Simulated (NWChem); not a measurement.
Molecule: C₂H₈OSi; SMILES C(CO)[SiH3]

```xyz
12

O      0.0513    -2.4319    -0.0756
C     -0.4859    -1.1186     0.0303
C      0.5886    -0.0262    -0.0183
Si    -0.0780     1.7510    -0.0123
H      0.6352    -2.5721     0.6862
H     -1.1669    -1.0215    -0.8217
H     -1.0929    -1.0146     0.9446
H      1.2026    -0.1720    -0.9167
H      1.2667    -0.1356     0.8417
H     -0.8726     2.0147     1.2202
H      1.0496     2.7216    -0.0582
H     -0.9564     1.9895    -1.1910
```
Atoms are numbered in this order, from 1.

All runs: NWChem. All runs use the structure optimised with B3LYP/6-31G* (spherical d). Hybrids' shares of exact exchange are those that their runs print; pure functionals count as 0. The functionals differ in more than this share.

```
row              share of exact exchange  orbital gap (eV)
---------------  -----------------------  ----------------
PBE/def2-TZVP                       0.00              6.00
B97-D/def2-TZVP                     0.00              6.19
TPSSh/def2-TZVP                     0.10              7.29
B3LYP/def2-TZVP                     0.20              7.91
MPW1K/def2-TZVP                     0.43          withheld
```

Q: Fit a straight line of the last column on the one before it, predict the withheld value, and compare with the run.

A: 
1. Means of the 4 shown rows: x = 0.075, y = 6.848. Slope Σ(x − x̄)(y − ȳ)/Σ(x − x̄)² = 0.2567/0.02750 = 9.336; intercept 6.147.
2. The shown rows scatter about the line by 0.140 (root mean square); the largest residual is +0.21, at TPSSh/def2-TZVP.
3. At x = 0.43 (MPW1K/def2-TZVP; beyond the shown range) the line gives 10.16.
4. The run gives 10.21, +0.05 from the line, 0.4 times the scatter.
